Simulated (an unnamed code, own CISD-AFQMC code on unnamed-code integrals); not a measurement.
HFGe, SMILES `[F][GeH]` (excited triplet) (charge 0, multiplicity 3). This triplet is an excited state, 1.90 eV above the relaxed singlet at the level composite: frozen-core CCSD(T) with HF/cc-pVQZ and the correlation energy extrapolated as X^-3 from cc-pVTZ and cc-pVQZ, plus CCSDT(Q) minus CCSD(T) in cc-pVDZ // B3LYP-D3(BJ)/def2-TZVP (unnamed code).

Z-matrix (Å, degrees):
```
Ge
F 1 1.7603
H 1 1.5746 2 112.27
```
Charge 0, spin multiplicity 3.

Frozen-core correlation energies in cc-pVDZ at a geometry from B3LYP-D3(BJ)/def2-TZVP, on an HF energy of -2175.31223 Ha (<S^2> = 2.01). Wave-function levels are from the unnamed code, the walk from an own CISD-AFQMC code on the unnamed code integrals (time step 0.005/Ha, trial state from CCSD amplitudes, largest double 0.05).

```tsv
level	correlation energy (mHa)
MP2	-267.2
CCSD	-281.8
CCSD(T)	-287.8
CCSDT(Q)	-289.1
```

Question: What correlation energy does phaseless AFQMC give, and where does it lie among these levels?

Answer: -288.9 ± 0.3 mHa (one standard error). AFQMC minus each level: MP2 -21.7 mHa, CCSD -7.1 mHa, CCSD(T) -1.0 mHa, CCSDT(Q) +0.2 mHa.
